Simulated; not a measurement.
Output of an unnamed-code run (abridged):

```
WARN the atoms were moved onto the symmetric positions of the space group found under crystal.symmetry.tolerance 1.0e-5 (fractional …
WARN basis.ecutwfc = 420 eV, the default
WARN dft: RAYON_NUM_THREADS=1 ignored (pool sized by the plan → 1); use --threads N
Pseudopotentials: kind: paw
Pseudopotential: Be, paw, valence charge 2
Pseudopotential: O, paw, valence charge 6
Crystal: 4 atoms, lattice volume = 28.218 Å³
Basis set: ecut = 420 eV, 549 PW (Γ), exchange–correlation on 40×40×60 points (8 copies of the dense FFT grid, shifted against one another)
Bands: 12, of which v1, the nominal top of the filled ones, is band 8 counted from 1 (7 counted from 0)
Symmetry: 12 space group operations
Space group: P63mc (ITA 186), of the structure as read, at distance tolerance 3.0e-5 Å
k-points: 36 of 405 (time reversal used)
Initial density: superposition of atomic densities (chi_scale 0.1, normalization cell, long waves kept (reshape's long-wave potential 0.00 eV rms))
Initial wavefunctions: pseudopotential atomic-orbital guess
Eigensolver: davidson
Functional: x = pbe(κ = 0.804, μ = 0.2195149727645171), c = pbe(β = 0.06672455060314922)
SCF iter   1: F=—  HF=-1327.394286 eV  |F-HF|=—  |Δ(HF+E_count)|=         —  Δρ=1.23e-1  dr2=3.88e0  ethr=3.10e-3  ⟨swp⟩=5.7  Hψ=2474  notcnv=0  defer=70
all-band conjugate gradients solve this SCF's bands
preconditioner: auto → none
SCF iter   2: F=—  HF=-1326.513161 eV  |F-HF|=—  |Δ(HF+E_count)|=   8.81e-1  Δρ=6.37e-2  dr2=5.20e-1  ethr=3.10e-3  ⟨swp⟩=2.2  Hψ=1156  notcnv=0  defer=23
SCF iter   3: F=—  HF=-1326.401757 eV  |F-HF|=—  |Δ(HF+E_count)|=   1.11e-1  Δρ=1.97e-2  dr2=6.79e-2  ethr=3.10e-3  ⟨swp⟩=2.3  Hψ=783  notcnv=0  defer=67
SCF iter   4: F=—  HF=-1326.416883 eV  |F-HF|=—  |Δ(HF+E_count)|=   1.51e-2  Δρ=2.34e-3  dr2=1.16e-3  ethr=4.25e-4  ⟨swp⟩=2.0  Hψ=542  notcnv=0  defer=72
SCF iter   5: F=—  HF=-1326.417607 eV  |F-HF|=—  |Δ(HF+E_count)|=   7.24e-4  Δρ=2.79e-4  dr2=9.46e-6  ethr=7.23e-6  ⟨swp⟩=2.4  Hψ=747  notcnv=0  defer=72
SCF iter   6: F=—  HF=-1326.417980 eV  |F-HF|=—  |Δ(HF+E_count)|=   3.73e-4  Δρ=1.09e-5  dr2=1.01e-8  ethr=6.25e-10  ⟨swp⟩=5.2  Hψ=2590  notcnv=0
SCF iter   7: F=-1326.417980 eV  HF=-1326.417980 eV  |F-HF|=5.73e-10  |Δ(HF+E_count)|=   1.64e-8  Δρ=2.08e-6  dr2=3.50e-10  ethr=6.29e-11  ⟨swp⟩=1.2  Hψ=1403  notcnv=0
SCF 1 converged in 7 iterations: F = -1326.417980 eV  dr2 = 3.50e-10
SCF converged after 7 iterations
Free energy (F): -1326.417980 eV
Harris-Foulkes:  -1326.417980 eV  (|F-HF|=5.73e-10)
Internal energy: -1326.417980 eV  (E = F + TS)
E sigma→0 (E₀):  -1326.417980 eV
Fermi energy:    5.638828 eV
--- Per-component energies (eV) ---
  E_band       = -9.444024
  E_kinetic    = 385.349963
  E_local      = -679.142401  (includes V_loc(G=0)·N_el)
  E_nonlocal   = 113.079724
  E_hartree    = 244.479633
  E_xc         = -185.338247
  E_vxc        = -225.924616  (∫ρ·V_xc dr)
  E_paw        = -444.888767  (= ΣΔE_a)
  E_vpaw       = -91.767922  (= ΣTr[D̂ρ^β])
  E_aug_tail   = 0.001597  (compensation charges beyond the density's cutoff)
  E_ewald      = -759.959481
  E_smearing   = -0.000000  (= −TS)
  E_closure    = 0.000000  (closes the sum)
  Σ components = -1326.417980   (vs F -1326.417980, Δ=0.00e0)
--- Forces (eV/Å), atoms counted from 1 ---
  atom   1  Be    -0.00000000     0.00000000    -0.02517486
  atom   2  Be     0.00000000    -0.00000000    -0.02517486
  atom   3  O      0.00000000    -0.00000000     0.02516788
  atom   4  O     -0.00000000     0.00000000     0.02516788
  max |Σ_I F_I| component: 1.40e-5 eV/Å
--- Stress (GPa, compression-positive) ---
       -1.316114       0.000000       0.000000
        0.000000      -1.316114       0.000000
        0.000000       0.000000      -1.160155
  P = ⅓ Tr σ = -1.2641 GPa (-12.641 kbar)
  The stress holds the Pulay correction. Without it, at fixed plane waves, as pw.x and ABINIT print it: P = -1.7725 GPa
--- Band table (eV; the first three rows and the last of 36) ---
  k-point 0: bands = ["-12.9013", "-11.1576", "-0.4639", "4.6682", "4.6682", "5.6184", "5.6184", "5.6388", "13.0431", "17.0512", "19.8010", "19.8010"]
  k-point 1: bands = ["-12.7690", "-11.3724", "0.0628", "4.7540", "4.7540", "4.9061", "5.5223", "5.5223", "13.5644", "16.7266", "19.8964", "19.8964"]
  k-point 2: bands = ["-12.3968", "-11.8715", "1.4449", "3.2466", "4.9834", "4.9834", "5.2769", "5.2769", "14.6921", "15.8599", "20.0570", "20.1307"]
  k-point 35: bands = ["-10.8128", "-10.8128", "0.9616", "1.3823", "1.3823", "1.7436", "4.3072", "4.3072", "16.5493", "17.6562", "17.7499", "17.7499"]
```

The structure:

```
CELL_PARAMETERS angstrom
      2.71718     0.00000     0.00000
     -1.35859     2.35315     0.00000
      0.00000     0.00000     4.41322
ATOMIC_POSITIONS crystal
  Be 0.33333 0.66667 0.00016
  Be 0.66667 0.33333 0.50016
  O  0.33333 0.66667 0.37734
  O  0.66667 0.33333 0.87734
```

Q: Reconstruct the input of this run.

A: Other spellings and defaults could give the same log, and not every line can be read from it. The input that was run (DFT, PBE, plane waves, PAW files):

Input for the unnamed code:
```yaml
# BeO
crystal:
  lattice:
    - [2.71718100, 0.00000000, 0.00000000]
    - [-1.35859100, 2.35314800, 0.00000000]
    - [0.00000000, 0.00000000, 4.41321600]
  atoms:
    - { symbol: Be, position_ang: [-0.00000169, 1.56876612, 0.00070611] }
    - { symbol: Be, position_ang: [1.35859169, 0.78438188, 2.20731411] }
    - { symbol: O, position_ang: [-0.00000169, 1.56876612, 1.66528293] }
    - { symbol: O, position_ang: [1.35859169, 0.78438188, 3.87189093] }
kpoints:
  mp_grid: { grid: [9, 9, 5] }
hamiltonian:
  xc: pbe
  pseudopotentials: { paw: { folder: ./paw }, kind: paw }
scf:
  occupations: { method: fixed }
output:
  forces: true
  eigenvalues: true
  stress: true
```

The starting cell comes from a database of computed structures (which also holds hypothetical and non-ambient phases and stackings), without a prior relaxation at this level. Its lattice was rescaled by a random factor within 2.5 % of one. The unnamed code's pressure includes its estimate of the finite-basis (Pulay) stress. Without the estimate this run gives -1.77 GPa.

The unnamed code is a first-principles code.
